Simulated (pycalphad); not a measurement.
CALPHAD calculation (pycalphad, COST 507 light-alloy database (1999)), 1 atm. These are 1990s assessments: newer ones move some temperatures and phases. Amounts are mole fractions of atoms. Diffusion is slow at the low end, where real alloys seldom reach equilibrium.

Give the equilibrium state of Al-0.7764Li-0.7189Mg (wt.%) at 107 °C.

fcc, fraction 0.953, with 0.20 Li, 0.74 Mg wt.%; ALLI, fraction 0.047, with 18.9 Li, <0.01 Mg wt.%.

Database names, with the compositions (at.%) that they take in these runs: ALLI: Al 52 Li 47.
